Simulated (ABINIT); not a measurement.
Planning a run of ABINIT 10.8.3 on BN (P6_3/mmc). The input:

```
acell 3*1.0 Angstrom
rprim 
  2.503989999987 0.000000000003 0.000000000000
  -1.251994999996 2.168518950810 0.000000000000
  0.000000000000 0.000000000000 6.661200000000
ntypat 2
znucl 5 7
natom 4
typat 1 1 2 2
xred 
  0.333333333333 0.666666666667 0.250000000000
  0.666666666667 0.333333333333 0.750000000000
  0.333333333333 0.666666666667 0.750000000000
  0.666666666667 0.333333333333 0.250000000000
pp_dirpath "pseudos"
pseudos "B.upf, N.upf"
ecut 36
ngkpt 6 6 2
nshiftk 1
shiftk 0 0 0
kptopt 1
chksymbreak 0
istwfk *1
occopt 1
irdwfk 1
optdriver 4
nband 640
gwcalctyp 0
ecutsigx 36
symsigma 1
nkptgw 5
kptgw 
  0.3333333333 0.3333333333 0.5000000000
  0.5000000000 0.0000000000 0.0000000000
  0.0000000000 0.0000000000 0.0000000000
  0.0000000000 0.0000000000 0.5000000000
  0.5000000000 0.0000000000 0.5000000000
bdgw 
  7 10
  7 10
  7 10
  5 10
  7 10
ecuteps 2.64
irdscr 1
ppmodel 1
indata_prefix "in"
outdata_prefix "out"
tmpdata_prefix "tmp"
```

```sh
OMP_NUM_THREADS=1 mpirun -n 4 abinit run.abi > log
```

Q: Estimate wall time and host memory on 4 MPI ranks of Arm Neoverse V1, shared host.

It took 25 s; on shared hardware allow 13 s to 50 s. Peak host memory was 2.7 GiB.

[Paths, hosts, dates, memory and timing lines, banners, echoed tables and standing remarks are left out of the program output.]

[Logs are printed without paths, hosts, clocks, repeated set-up lines and the standing remarks that a program may print on its own settings, such as how far it seeks lower states.]

[Runs of the session that timed out or met a known fault of the program may be left out.]

[Hosts, paths, dates, database ids (printed as entryN), source tags and the programs' standing remarks are cut or masked in the printed files.]

[G0W0 gaps are taken among the corrected bands and points alone; a level outside them can change the order at an edge.]

[Where the unnamed code stands beside ABINIT at settings called matched, ABINIT's density can come from a denser mesh and the files from another edition; pairs whose starting gaps differed by over 0.03 eV were left out, so agreement reads better than it is.]
